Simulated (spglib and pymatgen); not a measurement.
```
Yb(SiRu)2
1.0
   -2.11115     2.11115     4.71589
    2.11115    -2.11115     4.71589
    2.11115     2.11115    -4.71589
Yb Si Ru
1 2 2
Cartesian
  0.00000   0.00000   0.00000
  0.00000   0.00000   5.98314
  0.00000   0.00000   3.44864
  2.11115   0.00000   2.35794
  0.00000   2.11114   2.35794
```

Give the reciprocal lattice vectors (with 2π) and the volume of the Brillouin zone.

rows in 1/Å:
```
0.0000  1.4881  0.6662
1.4881  0.0000  0.6662
1.4881  1.4881  0.0000
```

Zone volume 2.950 Å⁻³.

Reduce the Γ-centred 12×12×12 Monkhorst–Pack mesh by symmetry and time reversal: how many points are left?

163 of 1728.

Which high-symmetry points and path would a band plot use?

This is not unique; one that fits is the path of Hinuma et al. (seekpath, lattice type tI2): Γ–X, X–P, P–N, N–Γ, Γ–M, M–S, S_0–Γ, X–R, G–M.

```tsv
point	k1	k2	k3
Γ	0.0000	0.0000	0.0000
X	0.0000	0.0000	0.5000
P	0.2500	0.2500	0.2500
N	0.0000	0.5000	0.0000
M	0.5000	0.5000	-0.5000
S	0.3001	0.6999	-0.3001
S_0	-0.3001	0.3001	0.3001
R	-0.1002	0.1002	0.5000
G	0.5000	0.5000	-0.1002
```

Coordinates from mp-3415 of the Materials Project (computed, not measured). Worked out with spglib and pymatgen to 0.01 Å.
